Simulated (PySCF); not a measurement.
Gas-phase reaction: WOF4 + F + HO2 ⇌ WF5OH + 2 O

Method: PySCF energies plus ideal-gas RRHO corrections (1 bar). † marks an energy on the PBE0/def2-TZVP geometry and frequencies; other levels use their own. MP2 and CCSD(T) freeze the core. Open shells (unrestricted): F (multiplicity 2), HO2 (multiplicity 2), O (multiplicity 3); the rest are closed-shell singlets. Spin-orbit splitting is ignored; it lowers the true energy and changes the entropy of F, O. B3LYP is the form with VWN-RPA correlation. W: scalar-relativistic def2 core potential, no spin-orbit coupling. WF5OH: computed as isolated molecules; such fragments, hydroxides, amides, oligomers or adducts are transient or little studied in the gas. MP2 isn't extrapolated to the basis-set limit. CCSD(T) isn't extrapolated to the basis-set limit. Warning, large T1 diagnostic: WF5OH, WOF4 (CCSD(T)/def2-SVP†).

```csv
level,"ΔH°(298 K), kJ"
B3LYP/def2-TZVP†,118
CCSD(T)/def2-SVP†,71
MP2/def2-SVP†,?
MP2/def2-TZVPP†,127
PBE/def2-SVP,165
PBE0/def2-QZVP†,?
PBE0/def2-TZVP,?
r2SCAN/def2-TZVP†,?
LDA/def2-TZVP†,208
ωB97M-V/def2-TZVP†,106
ωB97X-V/def2-TZVP†,116
```

**Question.** Complete the blanks.

**Answer.** 
- MP2/def2-SVP†, ΔH°(298 K), kJ: 100
- PBE0/def2-QZVP†, ΔH°(298 K), kJ: 120
- PBE0/def2-TZVP, ΔH°(298 K), kJ: 118
- r2SCAN/def2-TZVP†, ΔH°(298 K), kJ: 110
